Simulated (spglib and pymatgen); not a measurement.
YBiTe3 in R3m

Space group R3m, hexagonal axes (No. 160); a = b = 4.407 Å, c = 31.612 Å, α = β = 90.00°, γ = 120.00°

| atom | site | symmetry | x | y | z |
|---|---|---|---|---|---|
| Y | 3a | 3m | 0.0000 | 0.0000 | 0.6015 |
| Bi | 3a | 3m | 0.0000 | 0.0000 | 0.3993 |
| Te | 3a | 3m | 0.0000 | 0.0000 | 0.9963 |
| Te | 3a | 3m | 0.0000 | 0.0000 | 0.7864 |
| Te | 3a | 3m | 0.0000 | 0.0000 | 0.2165 |

Problem. Do the factor-group analysis of the Γ-point phonons.

Solution. Point group 3m, 5 atoms in the primitive cell, 15 modes. Γ = 5A1 + 5E. Acoustic: A1 + E. IR active: 4A1 + 4E. Raman active: 4A1 + 4E. Silent: none. (Labels as in phonopy's character tables, standard setting.)

Problem. State what symmetry allows for the dielectric, piezoelectric and elastic tensors.

Solution. 
| Quantity | Result |
|---|---|
| Point group | 3m |
| Centre of inversion | no |
| Chiral (Sohncke) group | no |
| Spontaneous polarisation | allowed, components z |
| Dielectric tensor | 2 independent; non-zero ε11, ε22, ε33 |
| Piezoelectric tensor | 4 independent; non-zero d15, d16, d21, d22, d24, d31, d32, d33 |
| Elastic tensor | 6 independent; non-zero C11, C12, C13, C14, C22, C23, C24, C33, C44, C55, C56, C66 |

(Cartesian frame: a along x, b in the xy plane; Voigt indices.)

Coordinates from mp-1215930 of the Materials Project (computed, not measured). By spglib and pymatgen, symprec 0.01 Å.
